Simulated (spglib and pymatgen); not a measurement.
# Cs$_{3}$TmO$_{3}$: one structure

This cell was written in a non-standard basis with a shifted origin.

```cif
data_Cs12O12Tm4
_chemical_formula_sum 'Cs12 O12 Tm4'
_space_group_name_H-M_alt 'P 1'
_space_group_IT_number 1
_cell_length_a 13.92606
_cell_length_b 15.82007
_cell_length_c 12.06166
_cell_angle_alpha 44.423
_cell_angle_beta 35.774
_cell_angle_gamma 28.324
loop_
_space_group_symop_operation_xyz
  'x, y, z'
loop_
_atom_site_label
_atom_site_type_symbol
_atom_site_fract_x
_atom_site_fract_y
_atom_site_fract_z
_atom_site_occupancy
Cs1 Cs 0.99052 0.90858 0.30695 1
Cs2 Cs 0.48676 0.84894 0.33580 1
Cs3 Cs 0.62436 0.71134 0.83580 1
Cs4 Cs 0.93945 0.36905 0.47688 1
Cs5 Cs 0.22924 0.34894 0.97434 1
Cs6 Cs 0.60620 0.40858 0.00319 1
Cs7 Cs 0.86308 0.15170 0.50319 1
Cs8 Cs 0.36684 0.21134 0.47434 1
Cs9 Cs 0.91415 0.69123 0.33326 1
Cs10 Cs 0.73633 0.86905 0.83326 1
Cs11 Cs 0.11727 0.19123 0.97688 1
Cs12 Cs 0.24740 0.65170 0.80695 1
O1 O 0.51438 0.68779 0.70706 1
O2 O 0.68629 0.97692 0.00765 1
O3 O 0.97701 0.08379 0.71491 1
O4 O 0.87659 0.97649 0.09523 1
O5 O 0.32968 0.87249 0.20706 1
O6 O 0.16731 0.08336 0.80249 1
O7 O 0.77375 0.47692 0.30249 1
O8 O 0.33922 0.37249 0.10308 1
O9 O 0.52392 0.18779 0.60308 1
O10 O 0.07985 0.58336 0.50765 1
O11 O 0.26929 0.58379 0.59523 1
O12 O 0.58431 0.47649 0.21491 1
Tm1 Tm 0.68564 0.11661 0.99148 1
Tm2 Tm 0.16796 0.94367 0.81866 1
Tm3 Tm 0.35858 0.44367 0.49148 1
Tm4 Tm 0.49502 0.61661 0.31866 1
```

**Question.** Determine the space group and list the independent atoms.

**Answer.** Monoclinic, point group 2/m, Pearson symbol mP28; the primitive cell holds 28 atoms. Sites, in one of the equivalent choices of origin:

Space group P2₁/c (No. 14); a = 8.177 Å, b = 7.506 Å, c = 12.062 Å, α = γ = 90.00°, β = 95.35°

```
atom  site  symmetry       x       y       z
----  ----  --------  ------  ------  ------
Cs      4e         1  0.3516  0.1611  0.4234
Cs      4e         1  0.0578  0.3784  0.1560
Cs      4e         1  0.6212  0.1812  0.1905
Tm      4e         1  0.1547  0.9135  0.0683
O       4e         1  0.2452  0.6576  0.0472
O       4e         1  0.1039  0.4464  0.4137
O       4e         1  0.2937  0.0532  0.1911
```

Structure: Materials Project mp-756459, relaxed with DFT. Worked out with spglib and pymatgen to 0.01 Å.
